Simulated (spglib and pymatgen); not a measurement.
LuZn3 in Pnma

```cif
data_Lu4Zn12
_chemical_formula_sum 'Lu4 Zn12'
_space_group_name_H-M_alt 'Pnma'
_space_group_IT_number 62
_space_group_name_Hall '-P 2ac 2n'
_cell_length_a 6.54878
_cell_length_b 4.23904
_cell_length_c 9.88886
_cell_angle_alpha 90.000
_cell_angle_beta 90.000
_cell_angle_gamma 90.000
loop_
_atom_site_label
_atom_site_type_symbol
_atom_site_symmetry_multiplicity
_atom_site_Wyckoff_symbol
_atom_site_fract_x
_atom_site_fract_y
_atom_site_fract_z
_atom_site_occupancy
Lu1 Lu 4 c 0.22179 0.75000 0.16474 1
Zn1 Zn 4 c 0.03769 0.25000 0.39773 1
Zn2 Zn 4 c 0.42027 0.25000 0.35183 1
Zn3 Zn 4 c 0.21698 0.25000 0.95754 1
```

Do the factor-group analysis of the Γ-point phonons.

Point group mmm, 16 atoms in the primitive cell, 48 modes. Γ = 8Ag + 4B1g + 8B2g + 4B3g + 4Au + 8B1u + 4B2u + 8B3u. Acoustic: B1u + B2u + B3u. IR active: 7B1u + 3B2u + 7B3u. Raman active: 8Ag + 4B1g + 8B2g + 4B3g. Silent: 4Au. (Labels as in phonopy's character tables, standard setting.)

State what symmetry allows for the dielectric, piezoelectric and elastic tensors.


| Quantity | Value |
|---|---|
| Point group | mmm |
| Centre of inversion | yes |
| Chiral (Sohncke) group | no |
| Spontaneous polarisation | forbidden |
| Dielectric tensor | 3 independent; non-zero ε11, ε22, ε33 |
| Piezoelectric tensor | all zero |
| Elastic tensor | 9 independent; non-zero C11, C12, C13, C22, C23, C33, C44, C55, C66 |

(Cartesian frame: a along x, b in the xy plane; Voigt indices.)

Structure: Materials Project mp-1190019, relaxed with DFT. Worked out with spglib and pymatgen to 0.01 Å.
